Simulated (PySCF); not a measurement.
Gas-phase reaction: 3 C4H8 (isobutene) → 2 C4H10 (n-butane) + 2 C2H2 (acetylene)

Computed with PySCF (xtb for GFN2) and rigid-rotor harmonic-oscillator thermochemistry at 1 bar. 'Table' is the NASA 1993 thermochemical table (part measured, part estimated). S°(298 K) at PBE0/def2-TZVP differs from the NASA 1993 table for C4H10 (n-butane) (-9 J/mol/K); whether the harmonic model or the table's entry is off was not settled. † marks an energy on the PBE0/def2-TZVP geometry and frequencies; other levels use their own. 6-31G* has spherical d functions here. All species are closed-shell singlets. B3LYP is the form with VWN-RPA correlation. The harmonic model lacks anharmonicity and excited electronic states, which grow with temperature; levels with a mode under 35 cm⁻¹ are left out. Internal rotation in C4H8 (isobutene), C4H10 (n-butane) is treated as a harmonic vibration of one conformer, which makes the entropy rough.

| level | ΔH°(298 K), kJ | minus table | ΔG°(600 K), kJ |
|---|---|---|---|
| table | 256.1 | - | 168.5 |
| B3LYP/6-31G* | 289.5 | 33.4 | 207.2 |
| GFN2-xTB | 249.0 | -7.1 | 177.8 |
| HF/6-31G* | 252.1 | -4.0 | 173.8 |
| HF/def2-TZVP† | 240.7 | -15.4 | 160.5 |
| M06-2X/def2-TZVP† | 259.9 | 3.8 | 179.6 |
| PBE/def2-TZVP† | 288.4 | 32.3 | 208.2 |
| PBE0/def2-SVP† | 310.3 | 54.2 | 230.0 |
| ωB97M-V/def2-TZVP† | 266.4 | 10.3 | 186.2 |
